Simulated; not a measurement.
## Unnamed-code run on Mg2TeS (R3m, 4 atoms in the cell): self-consistent single point

Method: HSE06, default PAW files made with PBE (plane waves; the unnamed code).

The input file:

Input for the unnamed code:
```yaml
crystal:
  lattice:
    - [2.154770, 1.244057, 7.081510]
    - [-2.154770, 1.244057, 7.081510]
    - [0.000000, -2.488114, 7.081510]
  atoms:
    - { symbol: Mg, position: [0.990717, 0.990717, 0.990717] }
    - { symbol: Mg, position: [0.510053, 0.510053, 0.510053] }
    - { symbol: Te, position: [0.123090, 0.123090, 0.123090] }
    - { symbol: S, position: [0.626113, 0.626113, 0.626113] }
basis:
  ecutwfc: 420.0 eV
kpoints:
  mp_grid: { grid: [4, 4, 4] }
hamiltonian:
  xc: hse06
  pseudopotentials: { kind: paw }
scf:
  occupations: { method: fixed }
output:
  forces: true
  eigenvalues: true
  stress: true
```

Output (repeated stretches shortened):

```
WARN output.stress: scf.convergence.dr2_threshold = 1e-7 eV (the SCF's general default) is looser than the 4e-10 eV advised for a printed stress (1e-10 eV for …
WARN output.stress: scf.exx.energy_threshold = 1e-6 eV is looser than the 4e-8 eV advised for a stress under a hybrid functional (1e-8 eV for each atom of the …
WARN dft: RAYON_NUM_THREADS=1 ignored (pool sized by the plan → 1); use --threads N
basis.fft_grid_basis auto: the FFT boxes are laid along the combinations [[1, 0, -1], [0, 1, -1], [0, 0, 1]] of the cell's own vectors, 4.310, 4.310 and 7.506 …
Pseudopotentials: kind: paw
Pseudopotential: Mg, paw, valence charge 10
Pseudopotential: Te, paw, valence charge 16
Pseudopotential: S, paw, valence charge 6
davidson cushion auto → on  (no smearing: the cushion is to keep the highest requested band from converging to the state above it …
Crystal: 4 atoms, lattice volume = 113.899 Å³
Basis set: ecut = 420 eV, 2213 PW (Γ), FFT grids on a1−a3, a2−a3, a3, exchange–correlation on 60×60×108 points (8 copies of the dense FFT grid, shifted against one another)
Bands: 26, of which v1, the nominal top of the filled ones, is band 21 counted from 1 (20 counted from 0)
Symmetry: 6 space group operations
Space group: R3m (ITA 160), of the structure as read, at distance tolerance 4.8e-5 Å
k-points: 13 of 64 (time reversal used)
PAW frozen core: Mg, regenerated for the run's functional, and the local potential with it
PAW frozen core: Te, regenerated for the run's functional, and the local potential with it
PAW frozen core: S, regenerated for the run's functional, and the local potential with it
Initial density: superposition of atomic densities (neutral atoms: chi_scale 0, normalization atom), corrected by the library's trained network
Initial wavefunctions: pseudopotential atomic-orbital guess
Eigensolver: davidson
Functional: x = pbe(κ = 0.804, μ = 0.2195149727645171), c = pbe(β = 0.06672455060314922), warm-up for x = pbe(κ = 0.804, μ = 0.2195149727645171) + 0.25 (exact − pbe) at short range (hse, ω = 0.20786987370883472 Å⁻¹), c = pbe(β = [...]
   [... inner SCF lines left out ...]
SCF 1 stopped early in 3 iterations: F = -11733.951664 eV  dr2 = 2.49e-5
Functional: x = pbe(κ = 0.804, μ = 0.2195149727645171) + 0.25 (exact − pbe) at short range (hse, ω = 0.20786987370883472 Å⁻¹), c = pbe(β = 0.06672455060314922); HSE06 as pw.x's `hse` composes it (authors' and Libxc's form: `xc: wpbeh`)
Exchange kernel: α = 0.2500, screened, ω = 0.2079 Å⁻¹, Wigner–Seitz truncation, v(0) = 1040.7554 eV·Å³, q-mesh 4×4×4, nearest image of the exchange supercell L = 17.24 Å, pair-density grid 25×25×48, without the augmentation charges, whose exchange [...]
SCF 2 stopped early in 7 iterations: F = -11739.902566 eV  dr2 = 2.40e-7
hybrid outer 1: dexx = +6.005e-3 eV, tail = 8.67e-5 eV
Exchange kernel: α = 0.2500, screened, ω = 0.2079 Å⁻¹, Wigner–Seitz truncation, v(0) = 1040.7554 eV·Å³, q-mesh 4×4×4, nearest image of the exchange supercell L = 17.24 Å, pair-density grid 25×25×48, without the augmentation charges, whose exchange [...]
SCF 3 converged in 4 iterations: F = -11739.902482 eV  dr2 = 1.44e-9
hybrid outer 2: dexx = +2.750e-7 eV, tail = 2.59e-8 eV, Δε = 2.09e-3 eV (about 8.73e-5 eV left of the loop's levels), ΔF = 1.43e-4 eV/Å (tail 3.14e-4)
hybrid SCF converged: 2 outer / 11 inner (+3 warm-up), last move |dexx| = 2.75e-7 eV, tail = 2.59e-8 eV
Stability not checked (fock_operator)
Free energy (F): -11739.902482 eV
Frozen-core exchange: fock
Harris-Foulkes:  -11739.902482 eV  (|F-HF|=1.00e-10)
Internal energy: -11739.902482 eV  (E = F + TS)
E sigma→0 (E₀):  -11739.902482 eV
Fermi energy:    4.032120 eV
--- Per-component energies (eV) ---
  E_band       = -1149.270260
  E_kinetic    = 439.116470
  E_local      = -5288.480601  (includes V_loc(G=0)·N_el)
  E_nonlocal   = -93.427096
  E_hartree    = 2307.513220
  E_xc         = -226.103308
  E_vxc        = -215.230598  (∫ρ·V_xc dr)
  E_exx        = -159.421648  (= α·E_x^exact, valence–valence)
  E_paw        = -5748.372311  (= ΣΔE_a)
  E_vpaw       = -287.433697  (= ΣTr[D̂ρ^β])
  E_aug_tail   = -0.000198  (compensation charges beyond the density's cutoff)
  E_ewald      = -2970.383190
  E_core_change = -0.343820  (= ΣΔE_core)
  E_smearing   = -0.000000  (= −TS)
  E_closure    = 0.000000  (closes the sum)
  Σ components = -11739.902482   (vs F -11739.902482, Δ=0.00e0)
--- Forces (eV/Å), atoms counted from 1 ---
  atom   1  Mg     0.00000000     0.00000000     0.02876601
  atom   2  Mg     0.00000000     0.00000000     0.01073025
  atom   3  Te     0.00000000     0.00000000    -0.00046175
  atom   4  S      0.00000000     0.00000000    -0.03900051
  max |Σ_I F_I| component: 3.40e-5 eV/Å
--- Stress (GPa, compression-positive) ---
       -0.880848       0.000000      -0.000000
       -0.000000      -0.880848       0.000000
       -0.000000       0.000000      -1.037786
  P = ⅓ Tr σ = -0.9332 GPa (-9.332 kbar)
  The stress holds the Pulay correction. Without it, at fixed plane waves, as pw.x and ABINIT print it: P = -0.9464 GPa
--- Band table (eV; the first three rows and the last of 13) ---
  k-point 0: bands = ["-76.8502", "-76.1083", "-41.7600", "-41.7357", "-41.7357", "-41.0090", "-41.0090", "-40.9844", "-33.4453", "-33.4347", "-33.4347", "-33.4083", "-33.4083", "-9.4221", "-7.1721", "-0.3368", "1.9294", "1.9294", "3.0097", [...]
  k-point 1: bands = ["-76.8502", "-76.1082", "-41.7600", "-41.7361", "-41.7358", "-41.0094", "-41.0091", "-40.9844", "-33.4450", "-33.4350", "-33.4347", "-33.4083", "-33.4076", "-9.2540", "-6.8944", "0.1223", "0.7824", "1.7015", "2.0022", "2.7157", [...]
  k-point 2: bands = ["-76.8502", "-76.1082", "-41.7600", "-41.7366", "-41.7360", "-41.0097", "-41.0093", "-40.9844", "-33.4447", "-33.4352", "-33.4347", "-33.4083", "-33.4069", "-9.0724", "-6.5632", "-0.1327", "0.4683", "1.2020", "1.4982", [...]
  k-point 12: bands = ["-76.8502", "-76.1083", "-41.7600", "-41.7357", "-41.7357", "-41.0090", "-41.0090", "-40.9844", "-33.4453", "-33.4347", "-33.4347", "-33.4083", "-33.4083", "-9.3928", "-7.2565", "0.8015", "1.2391", "1.9395", "1.9395", [...]
```

The run converged, with 14 iterations in all over 3 SCF loops.

The starting cell comes from a database of computed structures (which also holds hypothetical and non-ambient phases and stackings), without a prior relaxation at this level. Its lattice was rescaled by a random factor within 2.5 % of one. Spin-orbit coupling is off. The unnamed code's pressure includes its estimate of the finite-basis (Pulay) stress.

Cost on one core of a shared machine: roughly 70 s.
